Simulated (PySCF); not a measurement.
Gas-phase reaction: 2 CH₃GeH₃ + C₂H₆ = 2 GeH₄ + C₄H₁₀ (isobutane)

Energies from PySCF, thermal terms from the rigid-rotor harmonic-oscillator model, ideal gas at 1 bar. † marks an energy on the PBE0/def2-TZVP geometry and frequencies; other levels use their own. MP2 freezes the core. 6-31G* has spherical d functions here. All species are closed-shell singlets. B3LYP is the form with VWN-RPA correlation. Ge: all electrons, no relativistic terms. MP2 isn't extrapolated to the basis-set limit; its ΔH°(298 K) is 21.7 kJ in def2-SVP and 48.2 kJ in def2-TZVPP. The harmonic model lacks anharmonicity and excited electronic states, which grow with temperature; levels with a mode under 35 cm⁻¹ are left out. Internal rotation in CH₃GeH₃, C₂H₆, C₄H₁₀ (isobutane) is treated as a harmonic vibration of one conformer, which makes the entropy rough.

| level | ΔE electronic, kJ | ΔH°(298 K), kJ | ΔS°(298 K), J/K | ΔG°(1800 K), kJ |
|---|---|---|---|---|
| B3LYP/def2-TZVP† | 55 | 47 | -39 | 120 |
| BLYP/def2-TZVP† | 58 | 50 | -39 | 123 |
| HF/6-31G* | 39 | 31 | -39 | 105 |
| MP2/def2-SVP† | 30 | 22 | -39 | 95 |
| PBE/def2-TZVP† | 54 | 45 | -39 | 118 |
| r2SCAN/def2-TZVP† | 52 | 44 | -39 | 117 |
| ωB97X-V/def2-TZVP† | 47 | 38 | -39 | 111 |
ΔH° is lowest at MP2/def2-SVP† and highest at BLYP/def2-TZVP†. No reference value is set beside these.
